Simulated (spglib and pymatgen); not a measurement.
Space group R3m, hexagonal axes (No. 160); a = b = 7.638 Å, c = 18.669 Å, α = β = 90.00°, γ = 120.00°

```tsv
atom	site	symmetry	x	y	z
Hf	9b	.m	0.5005	0.0010	0.0000
Te	3a	3m	0.0000	0.0000	0.5003
Pb	9b	.m	0.3330	0.1665	0.1672
Pb	3a	3m	0.0000	0.0000	0.9994
O	9b	.m	0.2647	0.1323	0.3042
O	9b	.m	0.0870	0.5435	0.1097
O	9b	.m	0.4078	0.2039	0.0285
O	9b	.m	0.2111	0.4222	0.2246
O	3a	3m	0.0000	0.0000	0.8720
```

### Question
How many optical modes are there at Γ, of which symmetry, and which show in IR and Raman spectra?

### Answer
Point group 3m, 21 atoms in the primitive cell, 63 modes. Γ = 15A1 + 6A2 + 21E. Acoustic: A1 + E. IR active: 14A1 + 20E. Raman active: 14A1 + 20E. Silent: 6A2. (Labels as in phonopy's character tables, standard setting.)

### Question
Can this crystal be polar, piezoelectric or chiral, and how many independent tensor components has it?

### Answer
| Item | Result |
|---|---|
| Point group | 3m |
| Centre of inversion | no |
| Chiral (Sohncke) group | no |
| Spontaneous polarisation | allowed, components z |
| Dielectric tensor | 2 independent; non-zero ε11, ε22, ε33 |
| Piezoelectric tensor | 4 independent; non-zero d15, d16, d21, d22, d24, d31, d32, d33 |
| Elastic tensor | 6 independent; non-zero C11, C12, C13, C14, C22, C23, C24, C33, C44, C55, C56, C66 |

(Cartesian frame: a along x, b in the xy plane; Voigt indices.)

The structure is the DFT-relaxed one (GGA, GGA+U or r2SCAN) of Materials Project entry mp-1224517. Analysis: spglib and pymatgen, 0.01 Å.
